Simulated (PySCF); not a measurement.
FIMg (SMILES [F][Mg][I]), singlet, geometry from GFN2-xTB (such geometries of metal compounds can be far from the true shape) (core potentials on I); HF/def2-SVP, TDA (PySCF).

Input for PySCF:
```python
from pyscf import gto, scf, tdscf

mol = gto.Mole()
mol.atom = '''
    Mg    1.51476287   -0.06838374   -0.70732490
    F     2.32400393    0.84830290   -1.89046819
    I    -0.73760736   -0.12856833    0.48117193
'''
mol.basis = 'def2-svp'
mol.ecp = {'I': 'def2-svp'}
mol.verbose = 4
mol.build()

mf = scf.RHF(mol)
mf.kernel()
td = mf.TDA()
td.nstates = 10
td.kernel()
td.analyze(verbose=3)
```

**Question.** Predict the main parts of the log of this PySCF run.

**Answer.** 
```
PySCF version 2.14.0

[INPUT] verbose = 4
[INPUT] num. atoms = 3
[INPUT] num. electrons = 46
[INPUT] charge = 0
[INPUT] spin (= nelec alpha-beta = 2S) = 0
[INPUT] symmetry False subgroup None
[INPUT] Mole.unit = angstrom
[INPUT] Symbol           X                Y                Z      unit          X                Y                Z       unit  Magmom
[INPUT]  1 Mg     1.514762870000  -0.068383740000  -0.707324900000 AA    2.862486967960  -0.129226539973  -1.336650342085 Bohr   0.0
[INPUT]  2 F      2.324003930000   0.848302900000  -1.890468190000 AA    4.391730940113   1.603060151674  -3.572467126302 Bohr   0.0
[INPUT]  3 I     -0.737607360000  -0.128568330000   0.481171930000 AA   -1.393875897863  -0.242958931993   0.909283166528 Bohr   0.0

nuclear repulsion = 125.719111510294
number of shells = 24
number of NR pGTOs = 121
number of NR cGTOs = 58
basis = def2-svp
ecp = {'I': 'def2-svp'}

******** <class 'pyscf.scf.hf.RHF'> ********
method = RHF
initial guess = minao
damping factor = 0
level_shift factor = 0
DIIS = <class 'pyscf.scf.diis.CDIIS'>
diis_start_cycle = 1
diis_space = 8
diis_damp = 0
SCF conv_tol = 1e-09
SCF conv_tol_grad = None
SCF max_cycles = 50
direct_scf = True
direct_scf_tol = 1e-13
Set gradient conv threshold to 3.16228e-05
Initial guess from minao.
init E= -563.538407212044
  HOMO = -0.906867543554847  LUMO = -0.495693078794162  gap/eV = 11.18863
cycle= 1 E= -594.720120585102  delta_E= -31.2  |g|=  2.2  |ddm|= 7.67
  HOMO = -0.11759751397992  LUMO = -0.0246027619236528  gap/eV = 2.53052
cycle= 2 E= -595.482462508403  delta_E= -0.762  |g|= 0.997  |ddm|= 4.87
  HOMO = -0.375729021078883  LUMO = -0.00464777421519358  gap/eV = 10.09764
cycle= 3 E= -595.680649270586  delta_E= -0.198  |g|= 0.101  |ddm|= 1.24
  HOMO = -0.370592290475533  LUMO = -0.0145795978465699  gap/eV = 9.68760
cycle= 4 E= -595.683966153418  delta_E= -0.00332  |g|= 0.0311  |ddm|= 0.171
  HOMO = -0.369077812306798  LUMO = -0.0126762822674777  gap/eV = 9.69818
cycle= 5 E= -595.68426141773  delta_E= -0.000295  |g|= 0.00943  |ddm|= 0.0403
  HOMO = -0.369578451280514  LUMO = -0.0124091527467698  gap/eV = 9.71907
cycle= 6 E= -595.684310059577  delta_E= -4.86e-05  |g|= 0.00283  |ddm|= 0.0172
  HOMO = -0.369250359773845  LUMO = -0.0127519268207337  gap/eV = 9.70082
cycle= 7 E= -595.684315593147  delta_E= -5.53e-06  |g|= 0.000753  |ddm|= 0.00691
  HOMO = -0.369126162376592  LUMO = -0.0127279585247635  gap/eV = 9.69809
cycle= 8 E= -595.684316220482  delta_E= -6.27e-07  |g|= 0.000179  |ddm|= 0.00268
  HOMO = -0.369166223471313  LUMO = -0.0127358274789486  gap/eV = 9.69897
cycle= 9 E= -595.684316258811  delta_E= -3.83e-08  |g|= 3.59e-05  |ddm|= 0.000722
  HOMO = -0.369175578007884  LUMO = -0.012734395131929  gap/eV = 9.69926
cycle= 10 E= -595.684316260611  delta_E= -1.8e-09  |g|= 8.34e-06  |ddm|= 0.000159
  HOMO = -0.369174750003906  LUMO = -0.0127346625544078  gap/eV = 9.69923
cycle= 11 E= -595.684316260694  delta_E= -8.37e-11  |g|= 2.02e-06  |ddm|= 3.22e-05
  HOMO = -0.369174658354023  LUMO = -0.0127347147351671  gap/eV = 9.69922
Extra cycle  E= -595.684316260698  delta_E= -3.98e-12  |g|= 9.31e-07  |ddm|= 5.34e-06
converged SCF energy = -595.684316260698

******** <class 'pyscf.tdscf.rhf.TDA'> for <class 'pyscf.scf.hf.RHF'> ********
nstates = 10 singlet
deg_eia_thresh = 1.000e-03
wfnsym = None
conv_tol = 1e-05
eigh lindep = 1e-12
eigh level_shift = 0
eigh max_cycle = 100

Excitation energies (eV)
[5.02893148 5.06800056 6.41943647 6.92834275 7.26939167 7.84365525
 8.18573253 8.22646898 9.01421707 9.04232504]

** Singlet excitation energies and oscillator strengths **
Excited State   1:      5.02893 eV    246.54 nm  f=0.0352
Excited State   2:      5.06800 eV    244.64 nm  f=0.0424
Excited State   3:      6.41944 eV    193.14 nm  f=0.1681
Excited State   4:      6.92834 eV    178.95 nm  f=0.0012
Excited State   5:      7.26939 eV    170.56 nm  f=0.1541
Excited State   6:      7.84366 eV    158.07 nm  f=0.0657
Excited State   7:      8.18573 eV    151.46 nm  f=0.2688
Excited State   8:      8.22647 eV    150.71 nm  f=0.1163
Excited State   9:      9.01422 eV    137.54 nm  f=0.2006
Excited State  10:      9.04233 eV    137.12 nm  f=0.2106
```
